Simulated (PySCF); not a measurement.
Gas-phase reaction: 3 SnH4 + SnF4 ⇌ 4 SnH3F

Energies from PySCF, thermal terms from the rigid-rotor harmonic-oscillator model, ideal gas at 1 bar. † marks an energy on the PBE0/def2-TZVP geometry and frequencies. MP2 freezes the core. All species are closed-shell singlets. Sn: scalar-relativistic def2 core potential, no spin-orbit coupling. SnH3F: computed as isolated molecules; such fragments, hydroxides, amides, oligomers or adducts are transient or little studied in the gas. MP2 isn't extrapolated to the basis-set limit.

| level | ΔH°(298 K), kJ |
|---|---|
| BLYP/def2-TZVP† | ___ |
| HF/def2-TZVP† | ___ |
| MP2/def2-TZVPP† | -19 |
| ωB97M-V/def2-TZVP† | -29 |
| ωB97X-V/def2-TZVP† | -30 |

**Question.** What belongs in the gaps?

**Answer.** 
- BLYP/def2-TZVP†, ΔH°(298 K), kJ: -38
- HF/def2-TZVP†, ΔH°(298 K), kJ: -38
